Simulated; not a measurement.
Planning a run of the program on GaSb (F-43m). The input:

```yaml
crystal:
  lattice:
    - [0.0, 3.059, 3.059]
    - [3.059, 0.0, 3.059]
    - [3.059, 3.059, 0.0]
  atoms:
    - { symbol: Ga, position: [0.0, 0.0, 0.0] }
    - { symbol: Sb, position: [0.25, 0.25, 0.25] }
kpoints:
  mp_grid: { grid: [8, 8, 8] }
hamiltonian:
  xc: r2scan
  pseudopotentials: { kind: paw, source: dft }
scf:
  occupations: { method: fixed }
gw:
  n_empty_bands: 238
  ecut_chi: 150
  qp_bands: [v2, c2]
  qp_kpoints: band_edges
  screening: { model: contour_deformation }
```

The database entry behind the starting cell differs from later determinations by our own check (about 0.4 % long), so it need not match the best structure at ambient conditions.

```sh
dft run input.yaml --threads 3 --pin off --max-ram 92160MiB --backend cuda --events-out ev --progress --plain --runs-dir out --devices 1 --max-vram 13GiB
```

Q: Estimate wall time and host memory on 1 × NVIDIA H100 80GB HBM3 (shared by 6 runs) with 3 threads of AMD EPYC 7R13 (Zen 3), shared host.

It took 2.4 min; on shared hardware allow 72 s to 4.8 min. Peak host memory was 3.5 GiB. The sizes that set the cost: 6081 plane waves a state, 29 irreducible k points, 259 bands summed, 259 plane waves in the screening and 7 SCF cycles.

The screening grows as filled bands × empty bands × pairs of k points, times the square of the screening basis for the matrix.

[Paths, hosts, dates, memory and timing lines, banners, echoed tables and standing remarks are left out of the program output.]

[Logs are printed without paths, hosts, clocks, repeated set-up lines and the standing remarks that a program may print on its own settings, such as how far it seeks lower states.]

[Runs of the session that timed out or met a known fault of the program may be left out.]

[Cells called generated may have been cut or substituted from an entry of the Crystallography Open Database or the Materials Project.]

[Hosts, paths, dates, database ids (printed as entryN), source tags and the programs' standing remarks are cut or masked in the printed files.]
